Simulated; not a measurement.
We look at the formation energy of InTe (I4/mcm) from the elements. Reaction: Te (P3₁21) + In (I4/mmm) → InTe (I4/mcm). A negative value means that the right-hand side lies lower. The value is per atom of the solid.

InTe (I4/mcm), 8 atoms in the cell; this is a cell whose start was taken from, or built on, an entry of a structure database, and that this text hasn't matched to a measured one, k-point mesh 6×6×6 on the run's own vectors.
```
InTe
1.0
   -4.31252     4.31252     3.65797
    4.31252    -4.31252     3.65797
    4.31252     4.31252    -3.65797
In Te
4 4
Direct
  0.75000   0.75000   0.00000
  0.25000   0.25000   0.00000
  0.75000   0.25000   0.50000
  0.25000   0.75000   0.50000
  0.17941   0.32059   0.50000
  0.82059   0.67941   0.50000
  0.32059   0.82059   0.14119
  0.67941   0.17941   0.85881
```

Te (P3₁21), 3 atoms in the cell, k-point mesh 12×12×6 on the run's own vectors. Conventional cell: a = 4.3171 Å, b = 4.3171 Å, c = 5.9673 Å, α = 90.00°, β = 90.00°, γ = 120.00°.

In (I4/mmm), 1 atom in the cell, k-point mesh 24×24×24 on the run's own vectors. Conventional cell: a = b = 3.374 Å, c = 4.582 Å, α = β = γ = 90.00°.

All numbers come from an electronic-structure code, plane waves with PAW, its PAW set soft_1, cutoff 420 eV. The structures are at rest with PBE+D3(BJ); other levels are single points on them. HSE06 runs on coarser k-point meshes, mended by the PBE difference between the two meshes. Some cells are metallic or hold partly filled levels, where a hybrid on a coarse mesh is less sure. Neutral cells; Fermi-Dirac smearing of at most 0.10 eV in the solids, energies taken to zero width. The lattices are those relaxed with PBE+D3(BJ), so at other levels the solids can be strained, which adds to the spread. A dispersion term (D3(BJ), or D4 for r2SCAN) was computed beside these levels and is taken off wherever the name lacks it. Space groups of crystals are read within 0.01 Å. Static lattices, no vibrational contributions. No structure search was made; lower ones may exist. Spin-orbit coupling is left out.

Task: Predict the value from PBE.

Result: -0.30 eV/atom, for Te (P3₁21) + In (I4/mmm) → InTe (I4/mcm).

Task: List the value at the remaining levels and say how far they part.

Result: 
| Level | value (eV/atom) | less PBE |
|---|---|---|
| HSE06 | -0.39 | -0.09 |

The levels shown span 0.09 eV/atom, from HSE06 (-0.39) to PBE (-0.30).
